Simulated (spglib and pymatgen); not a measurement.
BaAl2(SiO4)2: one structure

A powder of BaAl2(SiO4)2 is trigonal.

Simulated powder pattern, Co Kα, λ = 1.79026 Å (kinematic, ideal powder, no thermal factors, no anomalous dispersion; the 18 strongest lines at most, above 1 %, up to 2θ = 90°):

| 2θ (°) | I/Imax (%) |
|---|---|
| 12.91 | 27 |
| 25.85 | 100 |
| 34.50 | 69 |
| 39.14 | 39 |
| 41.38 | 7.3 |
| 45.51 | 8.2 |
| 45.75 | 14 |
| 47.50 | 26 |
| 47.58 | 8.4 |
| 56.76 | 20 |
| 63.18 | 18 |
| 67.95 | 18 |
| 68.20 | 11 |
| 70.92 | 9.7 |
| 72.94 | 7.2 |
| 84.12 | 7.0 |
| 86.04 | 9.7 |
| 89.86 | 7.4 |

Problem. Assign Miller indices and find the cell.

Solution. Centring P, a = 5.345 Å, b = 5.345 Å, c = 7.963 Å, α = 90.00°, β = 90.00°, γ = 120.00°. Lines: 12.91° (0001), 25.85° (1 0 -1 1)+(0 1 -1 1), 34.50° (1 0 -1 2)+(0 1 -1 2), 39.14° (1 1 -2 0), 41.38° (2 -1 -1 1)+(1 1 -2 1), 45.51° (2 0 -2 0), 45.75° (0 1 -1 3)+(1 0 -1 3), 47.50° (0 2 -2 1)+(2 0 -2 1), 47.58° (2 -1 -1 2)+(1 1 -2 2), 56.76° (1 1 -2 3)+(2 -1 -1 3), 63.18° (1 2 -3 1)+(2 1 -3 1), 67.95° (1 2 -3 2)+(2 1 -3 2), 68.20° (1 1 -2 4)+(2 -1 -1 4), 70.92° (3 0 -3 0), 72.94° (1 0 -1 5)+(0 1 -1 5), 84.12° (2 2 -4 0), 86.04° (0 2 -2 5)+(2 0 -2 5), 89.86° (4 -3 -1 1)+(4 -1 -3 1). The structure behind the pattern has space group P-3 (No. 147); the lines alone need not fix it.

Structure: Materials Project mp-1019535, relaxed with DFT. By spglib and pymatgen, symprec 0.01 Å.
